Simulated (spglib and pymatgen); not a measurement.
Consider the following.

```
Ba2MgMoO6
1.0
    0.00000     4.10614     4.10614
    4.10614     0.00000     4.10614
    4.10614     4.10614     0.00000
Ba Mg Mo O
2 1 1 6
Cartesian
  2.05307   2.05307   2.05307
  6.15921   6.15921   6.15921
  4.10614   4.10614   4.10614
  0.00000   0.00000   0.00000
  1.96052   4.10614   4.10614
  6.25176   4.10614   4.10614
  4.10614   1.96052   4.10614
  4.10614   6.25176   4.10614
  4.10614   4.10614   1.96052
  4.10614   4.10614   6.25176
```

### Question
What is the symmetry of this crystal? Give space group, standard cell and sites.

### Answer
Cubic, point group m-3m, Pearson symbol cF40; the primitive cell holds 10 atoms. Sites, in one of the equivalent choices of origin:

Space group Fm-3m (No. 225); a = 8.2123 Å, b = 8.2123 Å, c = 8.2123 Å, α = 90.00°, β = 90.00°, γ = 90.00°

| atom | site | symmetry | x | y | z |
|---|---|---|---|---|---|
| Ba | 8c | -43m | 0.2500 | 0.2500 | 0.2500 |
| Mg | 4b | m-3m | 0.5000 | 0.5000 | 0.5000 |
| Mo | 4a | m-3m | 0.0000 | 0.0000 | 0.0000 |
| O | 24e | 4m.m | 0.0000 | 0.0000 | 0.2387 |

The structure is the DFT-relaxed one (GGA, GGA+U or r2SCAN) of Materials Project entry mp-1205825. Analysis: spglib and pymatgen, 0.01 Å.
